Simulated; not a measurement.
Habitual settings against a tight run: HgPb₃ (P1, 4 atoms in the cell)

Self-consistent single point.

```yaml
crystal:
  lattice:
    - [3.93987, 0.00000, 0.00000]
    - [0.00000, 3.93987, 0.00000]
    - [0.00000, 0.00000, 7.60846]
  atoms:
    - { symbol: Hg, position: [0.99919, 0.00716, 0.00339] }
    - { symbol: Pb, position: [0.50525, 0.48668, 0.23449] }
    - { symbol: Pb, position: [0.51983, 0.48383, 0.77314] }
    - { symbol: Pb, position: [0.97572, 0.02233, 0.48898] }
```

Method: PBEsol, default PAW files made with PBE (plane waves).

Base settings: basis.ecutwfc = 420 eV; kpoints.mp_grid.grid = 7 7 4; hamiltonian.xc = pbesol; hamiltonian.pseudopotentials = {kind: paw} (the program's default PAW files); scf.occupations.method = cold; scf.occupations.width = 0.272 eV.

Tight run (finer mesh or higher cutoff; not a proven limit): basis.ecutwfc: 420 eV → 590 eV; kpoints.mp_grid.grid: 7 7 4 → 10 10 6; scf.convergence.dr2_threshold: default (1e-07 eV) → 1e-09 eV. It gave Fermi level (on the code's own zero) 11.16 eV; pressure -1.72 GPa; largest force (vector length) 0.332 eV/Å.

Quick runs, as changes from the base:
- A: the base itself
- B: basis.ecutwfc: 420 eV → 210 eV; kpoints.mp_grid.grid: 7 7 4 → 2 2 2; kpoints.mp_grid.shift: default → 0.5 0.5 0.5
- C: basis.ecutwfc: 420 eV → 250 eV; kpoints.mp_grid.grid: 7 7 4 → 1 1 1; scf.occupations.method: cold → fermi_dirac
- D: basis.ecutwfc: 420 eV → 335 eV; kpoints.mp_grid.grid: 7 7 4 → 2 2 2; scf.occupations.method: cold → fermi_dirac; scf.occupations.width: 0.272 eV → 0.5 eV; kpoints.mp_grid.shift: default → 0.5 0.5 0.5
- E: basis.ecutwfc: 420 eV → 295 eV; kpoints.mp_grid.grid: 7 7 4 → 4 4 4; hamiltonian.xc: pbesol → lda; scf.occupations.width: 0.272 eV → 0.5 eV [LDA (PW92)]
- F: kpoints.mp_grid.grid: 7 7 4 → 4 4 4

Energies are extrapolated to zero smearing width, which holds to low order in the width alone.

Dashes: energy of E, another energy zero.

† marks runs with another functional, U, potentials or spin treatment: their distance from the tight run is not a convergence error alone.

The count of work is k-points × plane waves × bands × iterations; it is no time. 

Pressures in the table are the program's without its Pulay estimate, at a fixed set of plane waves; the tight run's value above holds the estimate.

The starting cell comes from a database of computed structures (which also holds hypothetical and non-ambient phases and stackings), without a prior relaxation at this level. Its atoms were displaced at random from the sites of space group no. 123.

| run | energy less tight (meV/atom) | pressure less tight (GPa) | largest miss in a force vector (eV/Å) | count of work / tight |
|---|---|---|---|---|
| A | 1.6 | 0.13 | 0.127 | 0.13 |
| B | 4693.8 | -132.01 | 0.443 | 0.0025 |
| C | 2962.5 | -34.73 | 1.088 | 0.00096 |
| D | 194.3 | 1.30 | 0.255 | 0.0052 |
| E† | – | -7.06 | 0.048 | 0.034 |
| F | -27.8 | -0.25 | 0.090 | 0.056 |

Among the runs at the tight run's level, the energy misses run from 1.6 to 4693.8 meV/atom.

Keys are those of the program.
